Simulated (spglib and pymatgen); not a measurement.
```cif
data_Ag4Fe2S8Sn2
_chemical_formula_sum 'Fe2 Ag4 Sn2 S8'
_space_group_name_H-M_alt 'I-42m'
_space_group_IT_number 121
_space_group_name_Hall 'I -4 2'
_cell_length_a 5.60310
_cell_length_b 5.60310
_cell_length_c 11.87507
_cell_angle_alpha 90.000
_cell_angle_beta 90.000
_cell_angle_gamma 90.000
loop_
_atom_site_label
_atom_site_type_symbol
_atom_site_symmetry_multiplicity
_atom_site_Wyckoff_symbol
_atom_site_fract_x
_atom_site_fract_y
_atom_site_fract_z
_atom_site_occupancy
Fe1 Fe 2 a 0.00000 0.00000 0.00000 1
Ag1 Ag 4 d 0.00000 0.50000 0.25000 1
Sn1 Sn 2 b 0.00000 0.00000 0.50000 1
S1 S 8 i 0.23445 0.23445 0.11443 1
```

Q: How many optical modes are there at Γ, of which symmetry, and which show in IR and Raman spectra?

A: Point group -42m, 8 atoms in the primitive cell, 24 modes. Γ = 2A1 + A2 + 2B1 + 5B2 + 7E. Acoustic: B2 + E. IR active: 4B2 + 6E. Raman active: 2A1 + 2B1 + 4B2 + 6E. Silent: A2. (Labels as in phonopy's character tables, standard setting.)

Coordinates from mp-20002 of the Materials Project (computed, not measured). By spglib and pymatgen, symprec 0.01 Å.
